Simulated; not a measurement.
# What a tighter setting buys: basis.ecutwfc, RuS2 (P1, 12 atoms in the cell)

Cell: a = 5.6106 Å, b = 5.6106 Å, c = 5.6106 Å, α = 90.00°, β = 90.00°, γ = 90.00°.

Method of the run: PBE (plane waves, PAW).

Base settings: basis.ecutwfc = 420 eV; kpoints.mp_grid.grid = 3 3 3; hamiltonian.xc = pbe; hamiltonian.pseudopotentials = {kind: paw} (the program's default PAW files); scf.occupations.method = fermi_dirac; scf.occupations.width = 0.136 eV.

Misses are taken against the tightest run, 840 eV, which need not be fully converged itself. The energy is the free energy per atom.

The count of work is k-points × plane waves × bands × iterations; it is no time, and leaves out set-up, grids and terms that scale otherwise. 

The program's pressure holds its estimate of the finite-basis (Pulay) stress, which hides part of the cutoff error; the uncorrected pressure shows it.

The starting cell comes from a database of published, mostly measured structures (it also holds non-ambient and calculated ones), without a prior relaxation at this level. Its atoms were displaced at random from the sites of space group no. 205. In the base run, with a pressure of about 5 GPa the cell is away from its equilibrium volume at this level. In the base run, forces exceed 1 eV/Å. The program's pressure includes its estimate of the finite-basis (Pulay) stress.

The runs (basis.ecutwfc): 170 eV | 210 eV | 250 eV | 295 eV | 335 eV | 380 eV | 420 eV | 485 eV | 545 eV | 630 eV | 735 eV | 840 eV.

**Question.** Which is the coarsest setting among those run that, with all tighter ones, holds the energy within 20 meV/atom of the reference, and what does it save?

**Answer.** 335 eV, off by 13 meV/atom; it needs 0.26 of the reference's count of work.

**Question.** Which is the coarsest setting among those run that, with all tighter ones, holds the energy within 2 meV/atom of the reference, and what does it save?

**Answer.** 420 eV, off by 1.6 meV/atom; it needs 0.35 of the reference's count of work.

**Question.** What does the step from 170 eV to 735 eV buy?

**Answer.** It takes the miss in the energy from 8600 to 0.05 meV/atom, for 6.0 times the count of work.

```
basis.ecutwfc  energy less reference (meV/atom)  pressure less reference (GPa)  largest difference in the force on any atom (eV/Å)  uncorrected pressure less reference (GPa)  count of work / reference
-------------  --------------------------------  -----------------------------  --------------------------------------------------  -----------------------------------------  -------------------------
170 eV                                  8575.51                         -21.65                                               0.983                                    -342.22                       0.14
210 eV                                  2327.15                           0.85                                               0.465                                    -122.00                       0.17
250 eV                                   539.20                           1.33                                               0.074                                     -36.74                       0.19
295 eV                                    86.86                           0.28                                               0.026                                      -8.01                       0.24
335 eV                                    12.80                           0.10                                               0.007                                      -1.40                       0.26
380 eV                                     2.42                           0.03                                               0.001                                      -0.09                       0.30
420 eV                                     1.62                           0.02                                               0.000                                      -0.02                       0.35
485 eV                                     0.78                           0.01                                               0.001                                      -0.03                       0.44
545 eV                                     0.34                           0.01                                               0.000                                      -0.01                       0.53
630 eV                                     0.16                           0.00                                               0.000                                       0.00                       0.65
735 eV                                     0.05                           0.00                                               0.000                                       0.00                       0.82
840 eV                                     0.00                           0.00                                               0.000                                       0.00                        1.0
```

Keys are those of the program.
